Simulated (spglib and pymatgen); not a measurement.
Simulated powder pattern, Fe Kα, λ = 1.93735 Å (kinematic, ideal powder, no thermal factors, no anomalous dispersion; the 14 strongest lines at most, above 1 %, up to 2θ = 90°):

```json
[
 {"2θ (°)": "33.84", "I/Imax (%)": "1.6"},
 {"2θ (°)": "56.75", "I/Imax (%)": "100"},
 {"2θ (°)": "84.46", "I/Imax (%)": "16"}
]
```

Q: To which candidate does the pattern belong?
(A) Mn3Ge, Fm-3m (No. 225), a = b = c = 5.7649 Å, α = β = γ = 90.00°
(B) Ge2Mo, I4/mmm (No. 139), a = b = 3.3202 Å, c = 8.1864 Å, α = β = γ = 90.00°
(C) Mn3Si, Fm-3m (No. 225), a = b = c = 5.6438 Å, α = β = γ = 90.00°
(D) Mg2Ge, Fm-3m (No. 225), a = b = c = 6.3686 Å, α = β = γ = 90.00°

A: A, Mn3Ge, Fm-3m (No. 225), a = b = c = 5.7649 Å, α = β = γ = 90.00°

Other candidates: Mn3Si, DFT-relaxed, Materials Project mp-20211; Mg2Ge, DFT-relaxed, Materials Project mp-408; Ge2Mo, DFT-relaxed, Materials Project mp-10201.

Structure: Materials Project mp-865027, relaxed with DFT. (spglib and pymatgen; tolerance 0.01 Å.)
